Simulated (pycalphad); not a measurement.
CALPHAD calculation (pycalphad, COST 507 light-alloy database (1999)), 1 atm. These are 1990s assessments: newer ones move some temperatures and phases. Kinetics are ignored, which matters at the lower temperatures.

Molar enthalpy of Al-55.5Cu (at.%) in equilibrium (SER reference):

```json
[
 {"T (°C)": "1777", "H (kJ/mol)": "47.11", "phases": "liquid"},
 {"T (°C)": "1697", "H (kJ/mol)": "44.56", "phases": "liquid"},
 {"T (°C)": "1617", "H (kJ/mol)": "42.02", "phases": "liquid"},
 {"T (°C)": "1537", "H (kJ/mol)": "39.47", "phases": "liquid"},
 {"T (°C)": "1457", "H (kJ/mol)": "36.93", "phases": "liquid"},
 {"T (°C)": "1377", "H (kJ/mol)": "34.38", "phases": "liquid"},
 {"T (°C)": "1297", "H (kJ/mol)": "31.84", "phases": "liquid"},
 {"T (°C)": "1217", "H (kJ/mol)": "29.29", "phases": "liquid"},
 {"T (°C)": "1137", "H (kJ/mol)": "26.75", "phases": "liquid"},
 {"T (°C)": "1057", "H (kJ/mol)": "24.20", "phases": "liquid"},
 {"T (°C)": "977", "H (kJ/mol)": "21.69", "phases": "liquid"},
 {"T (°C)": "937", "H (kJ/mol)": "20.44", "phases": "liquid"},
 {"T (°C)": "897", "H (kJ/mol)": "18.74", "phases": "liquid + bcc"},
 {"T (°C)": "817", "H (kJ/mol)": "6.39", "phases": "ALCU_EPSILON + liquid"},
 {"T (°C)": "737", "H (kJ/mol)": "1.45", "phases": "ALCU_EPSILON + liquid"},
 {"T (°C)": "697", "H (kJ/mol)": "0.21", "phases": "ALCU_EPSILON"},
 {"T (°C)": "657", "H (kJ/mol)": "-1.02", "phases": "ALCU_EPSILON"},
 {"T (°C)": "577", "H (kJ/mol)": "-6.08", "phases": "ALCU_ZETA + ALCU_DELTA"},
 {"T (°C)": "497", "H (kJ/mol)": "-8.42", "phases": "ALCU_ZETA + ALCU_DELTA"},
 {"T (°C)": "417", "H (kJ/mol)": "-10.69", "phases": "ALCU_ZETA + ALCU_DELTA"},
 {"T (°C)": "337", "H (kJ/mol)": "-12.91", "phases": "ALCU_ZETA + ALCU_DELTA"},
 {"T (°C)": "257", "H (kJ/mol)": "-15.08", "phases": "ALCU_ZETA + ALCU_DELTA"}
]
```

Cooling from 937 °C to 697 °C, across the freezing range, releases 20.2 kJ/mol, or 428 J/g. The slope is 31 J/(mol K) in the liquid and 31 J/(mol K) just below the solidus, where it includes any heat of precipitation. Liquidus 901 °C, solidus 736 °C. Changes were sought between steps of 40 K, so a narrower field can be missed.

Database names, with the compositions (at.%) that they take in these runs: ALCU_EPSILON: Cu 56 Al 43; ALCU_ZETA: Cu 55 Al 45; ALCU_DELTA: Cu 60 Al 40.
